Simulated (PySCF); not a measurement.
Si(H)2(OH)(OEt) (C2H8O2Si), SMILES CCO[SiH2]O.

Geometry optimised at r2SCAN-D4/def2-SVP. The values are those of a single conformer.

Level of theory: PySCF 2.14.0 with r2SCAN-D4/def2-SVP.

Frequencies are harmonic and unscaled.

Computed normal modes with their intensities:
| mode | ν (cm⁻¹) | IR (km/mol) | Raman (Å⁴/amu) | depolarisation | moving atoms (share of kinetic energy) |
|---|---|---|---|---|---|
| 1 | 25 | 0.2 | 0.2 | 0.75 | C 35 %, H 33 %, O 31 % |
| 2 | 83 | 2.5 | 0.5 | 0.73 | O 44 %, H 33 %, C 19 % |
| 3 | 169 | 8.6 | 0.4 | 0.51 | H 37 %, O 36 %, C 17 %, Si 9 % |
| 4 | 256 | 31.4 | 2.6 | 0.72 | H 73 %, O 13 % |
| 5 | 286 | 27.6 | 0.9 | 0.69 | H 79 %, O 15 % |
| 6 | 327 | 69.1 | 1.3 | 0.49 | H 39 %, O 32 %, C 25 % |
| 7 | 409 | 31.7 | 1.4 | 0.43 | O 29 %, Si 27 %, H 24 %, C 21 % |
| 8 | 642 | 85.0 | 4.1 | 0.64 | H 80 %, Si 15 % |
| 9 | 740 | 24.4 | 13.7 | 0.35 | H 40 %, O 28 %, C 19 %, Si 13 % |
| 10 | 783 | 30.6 | 10.9 | 0.51 | H 78 %, O 15 % |
| 11 | 810 | 2.4 | 1.5 | 0.56 | H 91 % |
| 12 | 837 | 139.9 | 5.8 | 0.60 | H 50 %, O 37 %, Si 12 % |
| 13 | 895 | 21.9 | 9.2 | 0.71 | H 58 %, O 28 %, Si 13 % |
| 14 | 940 | 222.6 | 9.5 | 0.68 | H 87 % |
| 15 | 963 | 140.7 | 6.8 | 0.67 | H 76 %, Si 14 % |
| 16 | 983 | 184.3 | 3.0 | 0.75 | H 34 %, C 25 %, O 23 %, Si 19 % |
| 17 | 1116 | 28.3 | 5.0 | 0.18 | C 54 %, H 40 % |
| 18 | 1139 | 267.3 | 2.2 | 0.75 | O 45 %, C 39 %, H 14 % |
| 19 | 1168 | 7.4 | 0.7 | 0.75 | H 60 %, C 36 % |
| 20 | 1300 | 0.6 | 9.4 | 0.75 | H 92 % |
| 21 | 1369 | 1.4 | 0.6 | 0.64 | H 80 %, C 19 % |
| 22 | 1411 | 39.3 | 5.3 | 0.73 | H 70 %, C 29 % |
| 23 | 1452 | 7.1 | 17.7 | 0.75 | H 97 % |
| 24 | 1473 | 1.8 | 23.3 | 0.75 | H 95 % |
| 25 | 1499 | 2.6 | 4.0 | 0.75 | H 92 % |
| 26 | 2248 | 100.3 | 157.7 | 0.08 | H 98 % |
| 27 | 2252 | 177.9 | 69.9 | 0.63 | H 96 % |
| 28 | 2981 | 51.5 | 102.0 | 0.07 | H 95 % |
| 29 | 3032 | 39.5 | 84.1 | 0.72 | H 90 %, C 10 % |
| 30 | 3040 | 17.2 | 149.8 | 0.00 | H 97 % |
| 31 | 3144 | 18.9 | 85.5 | 0.73 | H 91 %, C 9 % |
| 32 | 3145 | 20.0 | 60.8 | 0.75 | H 90 %, C 10 % |
| 33 | 3880 | 90.8 | 89.2 | 0.27 | H 94 % |
